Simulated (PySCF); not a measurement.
C2H7BeN, singlet, geometry from GFN2-xTB (such geometries of metal compounds can be far from the true shape); PBE/6-31G*, IEF-PCM(dimethylsulfoxide) (PySCF).

PySCF was given this input:
```python
from pyscf import gto, scf, dft, solvent

mol = gto.M(
    atom='''
Be   -1.73800025    0.15756631   -0.16068592
H    -2.99647081    0.27165868   -0.27703717
N    -0.23775747    0.02155498   -0.02198174
C     0.63470022    1.05818210    0.46906382
C     0.51036640   -1.16199332   -0.36319727
H     1.17446813    0.72909135    1.36792799
H     1.38254982    1.33748339   -0.28613065
H     0.05065038    1.94119663    0.72037833
H     1.25448588   -0.94929921   -1.14336030
H     1.04640419   -1.55769125    0.51069835
H    -0.16618405   -1.93072240   -0.73105994
''',
    basis='6-31g*',
    verbose=4,
)

mf = dft.RKS(mol)
mf.xc = 'pbe'
mf = mf.PCM()
mf.with_solvent.method = 'IEF-PCM'
mf.with_solvent.eps = 46.826
mf.with_solvent.lebedev_order = 41
mf.kernel()
```

It wrote (shortened):

```
PySCF version 2.14.0

[INPUT] verbose = 4
[INPUT] num. atoms = 11
[INPUT] num. electrons = 30
[INPUT] charge = 0
[INPUT] spin (= nelec alpha-beta = 2S) = 0
[INPUT] symmetry False subgroup None
[INPUT] Mole.unit = angstrom
[INPUT] Symbol           X                Y                Z      unit          X                Y                Z       unit  Magmom
[...]
nuclear repulsion = 105.921813527784
number of shells = 38
number of NR pGTOs = 136
number of NR cGTOs = 70
basis = 6-31g*
ecp = {}

******** <class 'pyscf.solvent._attach_solvent.PCMRKS'> ********
method = PCMRKS
initial guess = minao
damping factor = 0
level_shift factor = 0
DIIS = <class 'pyscf.scf.diis.CDIIS'>
diis_start_cycle = 1
diis_space = 8
diis_damp = 0
SCF conv_tol = 1e-09
SCF conv_tol_grad = None
SCF max_cycles = 50
direct_scf = True
direct_scf_tol = 1e-13
XC library pyscf.dft.libxc version 7.1.2
    S. Lehtola, C. Steigemann, M. J. T. Oliveira, and M. A. L. Marques,  SoftwareX 7, 1–5 (2018)
XC functionals = pbe
    J. P. Perdew, K. Burke, and M. Ernzerhof,  Phys. Rev. Lett. 77, 3865 (1996)
    J. P. Perdew, K. Burke, and M. Ernzerhof,  Phys. Rev. Lett. 78, 1396 (1997)
    J. P. Perdew, K. Burke, and M. Ernzerhof,  Phys. Rev. Lett. 77, 3865 (1996)
    J. P. Perdew, K. Burke, and M. Ernzerhof,  Phys. Rev. Lett. 78, 1396 (1997)
radial grids:
    Treutler-Ahlrichs [JCP 102, 346 (1995); DOI:10.1063/1.469408] (M4) radial grids

becke partition: Becke, JCP 88, 2547 (1988); DOI:10.1063/1.454033
pruning grids: <function nwchem_prune>
grids dens level: 3
symmetrized grids: False
atomic radii adjust function: <function treutler_atomic_radii_adjust>
small_rho_cutoff = 0
******** <class 'pyscf.solvent.pcm.PCM'> (In testing) ********

WARN: PCM is an experimental feature. It is still in testing.
Features and APIs may be changed in the future.

lebedev_order = 41 (590 grids per sphere)
eps = 46.826
frozen = False
Set gradient conv threshold to 3.16228e-05
Initial guess from minao.
tot grids = 124520
PCM E_diel = -0.000792269860139035
Solvent Energy = -0.000792269860139035
init E= -149.744551594954
[...]
PCM E_diel = -0.0068186983145944
Solvent Energy = -0.0068186983145944
cycle= 1 E= -149.630761558687  delta_E= 0.114  |g|= 0.506  |ddm|= 2.93
[...]
PCM E_diel = -0.0138841366827103
Solvent Energy = -0.0138841366827103
cycle= 2 E= -149.417984824151  delta_E= 0.213  |g|= 1.04  |ddm|= 1.51
[...]
PCM E_diel = -0.00496053278976655
Solvent Energy = -0.00496053278976655
cycle= 3 E= -149.695224953381  delta_E= -0.277  |g|= 0.164  |ddm|= 1.08
[...]
PCM E_diel = -0.00518462244399596
Solvent Energy = -0.00518462244399596
cycle= 4 E= -149.701197605559  delta_E= -0.00597  |g|= 0.0457  |ddm|= 0.146
[...]
PCM E_diel = -0.0051177114995127
Solvent Energy = -0.0051177114995127
cycle= 5 E= -149.701681748777  delta_E= -0.000484  |g|= 0.0121  |ddm|= 0.0473
[...]
PCM E_diel = -0.00513735319050148
Solvent Energy = -0.00513735319050148
cycle= 6 E= -149.70171707085  delta_E= -3.53e-05  |g|= 0.00109  |ddm|= 0.0113
[...]
PCM E_diel = -0.005130757419994
Solvent Energy = -0.005130757419994
cycle= 7 E= -149.701717429548  delta_E= -3.59e-07  |g|= 0.000161  |ddm|= 0.00143
[...]
PCM E_diel = -0.00513215730952764
Solvent Energy = -0.00513215730952764
cycle= 8 E= -149.701717436839  delta_E= -7.29e-09  |g|= 1.13e-05  |ddm|= 0.000197
[...]
PCM E_diel = -0.00513205873049257
Solvent Energy = -0.00513205873049257
cycle= 9 E= -149.701717436885  delta_E= -4.54e-11  |g|= 1.98e-06  |ddm|= 1.48e-05
[...]
PCM E_diel = -0.0051320643405023
Solvent Energy = -0.0051320643405023
Extra cycle  E= -149.701717436884  delta_E= 1.22e-12  |g|= 2.99e-06  |ddm|= 4.88e-06
converged SCF energy = -149.701717436884
```
